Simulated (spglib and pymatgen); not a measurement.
```
CELL_PARAMETERS angstrom
      4.12603     0.00000     0.00000
      0.00000     4.12603     0.00000
      0.00000     0.00000     4.12603
ATOMIC_POSITIONS crystal
  Tm 0.00000 0.00000 0.00000
  Rh 0.00000 0.50000 0.50000
  Rh 0.50000 0.00000 0.50000
  Rh 0.50000 0.50000 0.00000
  C  0.50000 0.50000 0.50000
```

Task: Give the reciprocal lattice vectors (with 2π) and the volume of the Brillouin zone.

Result: rows in 1/Å:
```
1.5228  0.0000  0.0000
0.0000  1.5228  0.0000
0.0000  0.0000  1.5228
```

Zone volume 3.531 Å⁻³.

Task: Reduce the Γ-centred 6×6×6 Monkhorst–Pack mesh by symmetry and time reversal: how many points are left?

Result: 20 of 216.

Task: Give a standard band path and its points in this reciprocal basis.

Result: One answer among several that fit: the path of Hinuma et al. (seekpath, lattice type cP2): Γ–X, X–M, M–Γ, Γ–R, R–X, R–M.

| point | k1 | k2 | k3 |
|---|---|---|---|
| Γ | 0.0000 | 0.0000 | 0.0000 |
| X | 0.0000 | 0.5000 | 0.0000 |
| M | 0.5000 | 0.5000 | 0.0000 |
| R | 0.5000 | 0.5000 | 0.5000 |

The structure is the DFT-relaxed one (GGA, GGA+U or r2SCAN) of Materials Project entry mp-10714. Worked out with spglib and pymatgen to 0.01 Å.
